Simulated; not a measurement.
C$_{2}$H$_{7}$BS (SMILES CBSC), singlet, at a GFN2-xTB geometry, with bond 5-3 at 1.8 times its length; the program with SC-NEVPT2/STO-3G, CASSCF(2,3).

Here is a job for the program.
Input for the program:
```yaml
crystal:
  periodic: [false, false, false]
  atoms:
    - {symbol: B, position_ang: [-0.31354982, -0.25929278, 1.15741228]}
    - {symbol: H, position_ang: [-1.02068743, -0.78587569, 1.92632232]}
    - {symbol: C, position_ang: [0.92549108, 0.61225751, 1.59555897]}
    - {symbol: H, position_ang: [1.85710321, 0.22913618, 1.17722847]}
    - {symbol: H, position_ang: [1.14547398, 0.68346515, 3.53824312]}
    - {symbol: H, position_ang: [0.83794596, 1.64038468, 1.24169784]}
    - {symbol: S, position_ang: [-0.74840525, -0.51801676, -0.52818341]}
    - {symbol: C, position_ang: [0.50729616, 0.40644578, -1.48361156]}
    - {symbol: H, position_ang: [0.46102174, 1.45866239, -1.22277719]}
    - {symbol: H, position_ang: [0.26922119, 0.27262239, -2.53321560]}
    - {symbol: H, position_ang: [1.49320128, 0.00576507, -1.27189502]}
basis:
  gaussian:
    orbitals: STO-3G
magnetization: {spin_polarized: false}
correlation: {method: sc_nevpt2, electrons: all, active_space: {window: {electrons: 2, orbitals: 3}}}
```

Output, abridged:

```
Functional definition: HF
399 factors; integrals over basis functions are off by at most 8.6e-5 eV
mean field evaluation 1: about -13501.9156 eV, gradient 2.0e1 eV
mean field evaluation 2: about -13502.0354 eV, gradient 2.0e1 eV
mean field evaluation 4: about -13503.8545 eV, gradient 2.2e0 eV
mean field evaluation 8: about -13503.8764 eV, gradient 1.1e-4 eV
mean field -13503.87642441 eV, -496.2583053407 hartree, gradient 2.0e-6 eV, S^2 0.000000; 0 other end points of the search recorded, 0 dependent functions left out; unrestricted orbitals would lower it
reference -13503.87642441 eV, -496.2583053407 hartree; 20, 20 occupied and 11, 11 virtual orbitals, 399 factors
state -13506.23025913 eV, -496.3448071715 hartree
state -13506.23025913 eV, -496.3448071715 hartree; corrected -13510.55965353 eV, -496.5039094809 hartree
state -13506.23022547 eV, -496.3448059345 hartree
state -13506.23022547 eV, -496.3448059345 hartree; corrected -13510.55618155 eV, -496.5037818879 hartree
state -13506.23025913 eV, -496.3448071715 hartree; corrected -13510.55965353 eV, -496.5039094809 hartree
WARN: 1 active orbitals are nearly empty or full. The corrections depend on them more than the energy does, and are more stable in an active space without them
Total energy: -13510.55965353 eV, -496.5039094809 hartree
```
